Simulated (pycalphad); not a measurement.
Computed with pycalphad from the COST 507 light-alloy database (1999), at 1 atm. The database dates from 1999; later assessments differ in places, in temperatures and in the compounds included. Phase fractions are per mole of atoms.

Q: Compare equilibrium and Scheil-Gulliver solidification of Al-56.61Zn (wt.%).

A: Both start at the liquidus, 551 °C. In full equilibrium the last liquid goes at 454 °C (range 97 K), and at 427 °C the alloy holds fcc. With no diffusion in the solid (Scheil-Gulliver, steps of 2 K) the liquid lasts to an invariant point at 381 °C (range 170 K), where the last 0.16 of it freezes; the solid then holds fcc 0.88, hcp (Zn) 0.12.

```json
[
 {"last step ahead of the change, T (°C)": "551", "liquid left there": "1.00", "liquid composition there (wt.%)": "56.6 Zn", "solids forming below it": "fcc"},
 {"last step ahead of the change, T (°C)": "381", "liquid left there": "0.16", "liquid composition there (wt.%)": "94.8 Zn", "solids forming below it": "fcc + hcp (Zn)"}
]
```
Solids once formed stay as they are in this model, so peritectic reactions do not proceed; the changes are located to one step.
